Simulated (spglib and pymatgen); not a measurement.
**RbHSeO$_{4}$ structure problem**

Space group P2₁2₁2₁ (No. 19); a = 4.569 Å, b = 7.477 Å, c = 12.853 Å, α = 90.00°, β = 90.00°, γ = 90.00°

```json
[
 {"atom": "Rb", "site": "4a", "symmetry": "1", "x": "0.3201", "y": "0.0503", "z": "0.1217"},
 {"atom": "H", "site": "4a", "symmetry": "1", "x": "0.2223", "y": "0.1749", "z": "0.3864"},
 {"atom": "Se", "site": "4a", "symmetry": "1", "x": "0.2312", "y": "0.5399", "z": "0.1257"},
 {"atom": "O", "site": "4a", "symmetry": "1", "x": "0.0797", "y": "0.4260", "z": "0.2193"},
 {"atom": "O", "site": "4a", "symmetry": "1", "x": "0.3437", "y": "0.4173", "z": "0.0285"},
 {"atom": "O", "site": "4a", "symmetry": "1", "x": "0.0119", "y": "0.3242", "z": "0.6702"},
 {"atom": "O", "site": "4a", "symmetry": "1", "x": "0.0304", "y": "0.1820", "z": "0.4282"}
]
```

Primitive lattice vectors (Å):
```
 4.5687   0.0000   0.0000
 0.0000   7.4775   0.0000
 0.0000   0.0000  12.8528
```

**Question.** Compute the reciprocal basis b1, b2, b3 (a_i·b_j = 2π δ_ij).

**Answer.** rows in 1/Å:
```
1.3753  0.0000  0.0000
0.0000  0.8403  0.0000
0.0000  0.0000  0.4889
```

Zone volume 0.5649 Å⁻³.

**Question.** How many irreducible k-points remain of a Γ-centred 6×4×2 mesh, with time reversal?

**Answer.** 24 of 48.

The structure is the DFT-relaxed one (GGA, GGA+U or r2SCAN) of Materials Project entry mp-696794. Analysis: spglib and pymatgen, 0.01 Å.
